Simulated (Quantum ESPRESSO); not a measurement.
**Parameter sweep on NaI (P1, 2 atoms in the cell)**

```yaml
crystal:
  lattice:
    - [0.00000, 3.21866, 3.21866]
    - [3.21866, 0.00000, 3.21866]
    - [3.21866, 3.21866, 0.00000]
  atoms:
    - { symbol: Na, position: [0.99933, 0.99897, 0.00380] }
    - { symbol: I, position: [0.50067, 0.50103, 0.49620] }
```

Base run A: LDA (PZ), GBRV 1.5 ultrasoft (LDA) pseudopotentials (Quantum ESPRESSO), self-consistent single point.

Its settings: ecutwfc = 40 Ry; ecutrho = 200 Ry; occupations = fixed; potentials = {Na: na_lda_v1.5.uspp.F.UPF, I: i_lda_v1.uspp.F.UPF}; K_POINTS = automatic 7 7 7 0 0 0; nbnd = 14; conv_thr = 1e-08 Ry; mixing_beta = 0.7.

The starting cell comes from a database of computed structures (which also holds hypothetical and non-ambient phases and stackings), without a prior relaxation at this level. Its atoms were displaced at random from the sites of space group no. 225. Spin-orbit coupling is off.

Run A gave: pressure (GPa) -1.39; largest force (eV/Å) 0.023; gap on the mesh (eV) 3.370; valence electrons 16.

Runs:
- B: ecutwfc: 40 Ry → 90 Ry; ecutrho: 200 Ry → default; pseudopotentials: {Na: na_lda_v1.5.uspp.F.UPF, I: i_lda_v1.uspp.F.UPF} → {Na: Na.upf, I: I.upf} [LDA (PW92)]
- C: ecutwfc: 40 Ry → 75 Ry; ecutrho: 200 Ry → 450 Ry; pseudopotentials: {Na: na_lda_v1.5.uspp.F.UPF, I: i_lda_v1.uspp.F.UPF} → {Na: Na.pz-spn-kjpaw_psl.1.0.0.UPF, I: I.pz-n-kjpaw_psl.1.0.0.UPF}
- D: ecutwfc: 40 Ry → 75 Ry; ecutrho: 200 Ry → 450 Ry; pseudopotentials: {Na: na_lda_v1.5.uspp.F.UPF, I: i_lda_v1.uspp.F.UPF} → {Na: Na.pz-spn-rrkjus_psl.1.0.0.UPF, I: I.pz-n-rrkjus_psl.1.0.0.UPF}
- E: ecutwfc: 40 Ry → 80 Ry; ecutrho: 200 Ry → 480 Ry; nbnd: 14 → 19; pseudopotentials: {Na: na_lda_v1.5.uspp.F.UPF, I: i_lda_v1.uspp.F.UPF} → {Na: Na.pz-spn-kjpaw_psl.1.0.0.UPF, I: I.pz-dn-kjpaw_psl.1.0.0.UPF}
- F: ecutwfc: 40 Ry → 80 Ry; ecutrho: 200 Ry → 480 Ry; nbnd: 14 → 19; pseudopotentials: {Na: na_lda_v1.5.uspp.F.UPF, I: i_lda_v1.uspp.F.UPF} → {Na: Na.pz-spn-rrkjus_psl.1.0.0.UPF, I: I.pz-dn-rrkjus_psl.1.0.0.UPF} [LDA (PZ), PSlibrary ultrasoft (LDA]

What does run E change against A?

The pressure goes from -1.39 to -1.66 GPa, the largest force stays at 0.023 eV/Å and the gap on the mesh moves little (3.370 to 3.372 eV).

What does run D change against A?

The pressure goes from -1.39 to -1.69 GPa, the largest force moves little (0.023 to 0.022 eV/Å) and the gap on the mesh moves little (3.370 to 3.371 eV).

What does run F change against A?

The pressure goes from -1.39 to -1.66 GPa, the largest force hardly changes (0.023 to 0.022 eV/Å) and the gap on the mesh moves little (3.370 to 3.372 eV).

```csv
run,pressure (GPa),largest force (eV/Å),gap on the mesh (eV),valence electrons
A,-1.39,0.023,3.370,16
B,-1.41,0.022,3.373,16
C,-1.68,0.022,3.371,16
D,-1.69,0.022,3.371,16
E,-1.66,0.023,3.372,26
F,-1.66,0.022,3.372,26
```
